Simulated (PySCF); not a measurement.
Gas-phase reaction: BF(OH)2 + 3 B → 2 B2O + 2 H + F

Energies from PySCF, thermal terms from the rigid-rotor harmonic-oscillator model, ideal gas at 1 bar. † marks an energy on the PBE0/def2-TZVP geometry and frequencies; other levels use their own. MP2 and CCSD(T) freeze the core. 6-31G* has spherical d functions here. Open shells (unrestricted): B (multiplicity 2), H (multiplicity 2), F (multiplicity 2); the rest are closed-shell singlets. Spin-orbit splitting is ignored; it lowers the true energy and changes the entropy of B, F. B3LYP is the form with VWN-RPA correlation. BF(OH)2: computed as isolated molecules; such fragments, hydroxides, amides, oligomers or adducts are transient or little studied in the gas. MP2 isn't extrapolated to the basis-set limit. CCSD(T) isn't extrapolated to the basis-set limit. Strong static correlation: B2O.

```csv
level,"ΔH°(298 K), kJ"
B3LYP/6-31G*,180
CCSD(T)/def2-SVP†,171
HF/6-31G*,?
HF/def2-TZVP†,?
MP2/def2-TZVPP†,?
LDA/def2-TZVP†,248
ωB97M-V/def2-TZVP†,?
ωB97X-V/def2-TZVP†,196
```

Q: Fill in the missing entries.

A: 
- HF/6-31G*, ΔH°(298 K), kJ: 91
- HF/def2-TZVP†, ΔH°(298 K), kJ: 115
- MP2/def2-TZVPP†, ΔH°(298 K), kJ: 221
- ωB97M-V/def2-TZVP†, ΔH°(298 K), kJ: 153
